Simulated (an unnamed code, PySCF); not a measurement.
This PySCF input computes a BLYP/def2-TZVPD energy:

```python
from pyscf import gto, scf, dft

mol = gto.M(
    atom='''
    C     0.00796722    0.00263996   -0.47439277
    C    -0.01370842   -0.00454233    0.81624189
    H     0.90854605    0.29524671   -1.00896672
    H    -0.87409882   -0.28383251   -1.04212799
    ''',
    basis='def2-tzvpd',
    charge=0,
    spin=0,
    verbose=4,
)

mf = dft.RKS(mol, xc='blyp').density_fit(auxbasis='def2-universal-jkfit')
mf.grids.level = 3
mf.conv_tol = 1e-9
mf.max_cycle = 100
mf.max_memory = 1500
mf.kernel()
if not mf.converged:
    mf = mf.newton()
    mf.kernel(mf.make_rdm1())
mf.analyze()
```

Problem. Write an input for the same energy in the unnamed code and say what it gives.

Solution. 
Input for the unnamed code:
```yaml
crystal:
  periodic: [false, false, false]
  atoms:
    - {symbol: C, position_ang: [0.00796722, 0.00263996, -0.47439277]}
    - {symbol: C, position_ang: [-0.01370842, -0.00454233, 0.81624189]}
    - {symbol: H, position_ang: [0.90854605, 0.29524671, -1.00896672]}
    - {symbol: H, position_ang: [-0.87409882, -0.28383251, -1.04212799]}
basis:
  gaussian:
    orbitals: def2-TZVPD
hamiltonian:
  xc: {name: BLYP}
output: {forces: true}
```
It gives -77.26360 Eh, and PySCF -77.26364 Eh, a difference of 0.04 mEh, from the treatment of integrals and grids.
